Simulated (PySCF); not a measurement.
Gas-phase reaction: SeO₂ + GeO₂ ⇌ GeSe + 4 O

Computed with PySCF (xtb for GFN2) and rigid-rotor harmonic-oscillator thermochemistry at 1 bar. † marks an energy on the PBE0/def2-TZVP geometry and frequencies; other levels use their own. MP2 and CCSD(T) freeze the core. 6-31G* has spherical d functions here. Open shells (unrestricted): O (multiplicity 3); the rest are closed-shell singlets. GFN2 has no spin-polarisation term. Spin-orbit splitting is ignored; it lowers the true energy and changes the entropy of O. B3LYP is the form with VWN-RPA correlation. Ge, Se: all electrons, no relativistic terms. GeO₂: computed as isolated molecules; such fragments, hydroxides, amides, oligomers or adducts are transient or little studied in the gas. MP2 isn't extrapolated to the basis-set limit. CCSD(T) isn't extrapolated to the basis-set limit. Warning, large T1 diagnostic: GeO₂, SeO₂ (CCSD(T)/def2-SVP†).

```csv
level,"ΔH°(298 K), kJ"
B3LYP/6-31G*,[?]
CCSD(T)/def2-SVP†,[?]
GFN2-xTB,2801
HF/6-31G*,118
HF/def2-TZVP†,250
M06-2X/def2-TZVP†,1265
MP2/def2-SVP†,[?]
LDA/def2-TZVP†,1817
ωB97M-V/def2-TZVP†,1279
ωB97X-V/def2-TZVP†,[?]
```

Question: Complete the blanks.

Answer: 
- B3LYP/6-31G*, ΔH°(298 K), kJ: 1176
- CCSD(T)/def2-SVP†, ΔH°(298 K), kJ: 1072
- MP2/def2-SVP†, ΔH°(298 K), kJ: 1253
- ωB97X-V/def2-TZVP†, ΔH°(298 K), kJ: 1293
